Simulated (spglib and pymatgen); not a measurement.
Space group Cmcm (No. 63); a = 4.440 Å, b = 16.630 Å, c = 9.091 Å, α = β = γ = 90.00°

```json
[
 {"atom": "Nd", "site": "4c", "symmetry": "m2m", "x": "0.0000", "y": "0.2050", "z": "0.2500"},
 {"atom": "Nd", "site": "4a", "symmetry": "2/m..", "x": "0.0000", "y": "0.0000", "z": "0.0000"},
 {"atom": "Zn", "site": "8f", "symmetry": "m..", "x": "0.0000", "y": "0.1856", "z": "0.6099"},
 {"atom": "Zn", "site": "8f", "symmetry": "m..", "x": "0.0000", "y": "0.6591", "z": "0.0142"},
 {"atom": "Zn", "site": "4c", "symmetry": "m2m", "x": "0.0000", "y": "0.3907", "z": "0.2500"},
 {"atom": "Pb", "site": "4c", "symmetry": "m2m", "x": "0.0000", "y": "0.5536", "z": "0.2500"}
]
```

Q: Expand the sites to the full conventional cell.

A: 32 atoms, in fractional coordinates:

```tsv
atom	x	y	z
Nd	0.0000	0.2050	0.2500
Nd	0.0000	0.7950	0.7500
Nd	0.5000	0.2950	0.7500
Nd	0.5000	0.7050	0.2500
Nd	0.0000	0.0000	0.0000
Nd	0.0000	0.0000	0.5000
Nd	0.5000	0.5000	0.0000
Nd	0.5000	0.5000	0.5000
Zn	0.0000	0.1856	0.6099
Zn	0.0000	0.1856	0.8901
Zn	0.0000	0.8144	0.1099
Zn	0.0000	0.8144	0.3901
Zn	0.5000	0.3144	0.1099
Zn	0.5000	0.3144	0.3901
Zn	0.5000	0.6856	0.6099
Zn	0.5000	0.6856	0.8901
Zn	0.0000	0.3409	0.5142
Zn	0.0000	0.3409	0.9858
Zn	0.0000	0.6591	0.0142
Zn	0.0000	0.6591	0.4858
Zn	0.5000	0.1591	0.0142
Zn	0.5000	0.1591	0.4858
Zn	0.5000	0.8409	0.5142
Zn	0.5000	0.8409	0.9858
Zn	0.0000	0.3907	0.2500
Zn	0.0000	0.6093	0.7500
Zn	0.5000	0.1093	0.7500
Zn	0.5000	0.8907	0.2500
Pb	0.0000	0.4464	0.7500
Pb	0.0000	0.5536	0.2500
Pb	0.5000	0.0536	0.2500
Pb	0.5000	0.9464	0.7500
```

Coordinates from mp-1189707 of the Materials Project (computed, not measured). (spglib and pymatgen; tolerance 0.01 Å.)
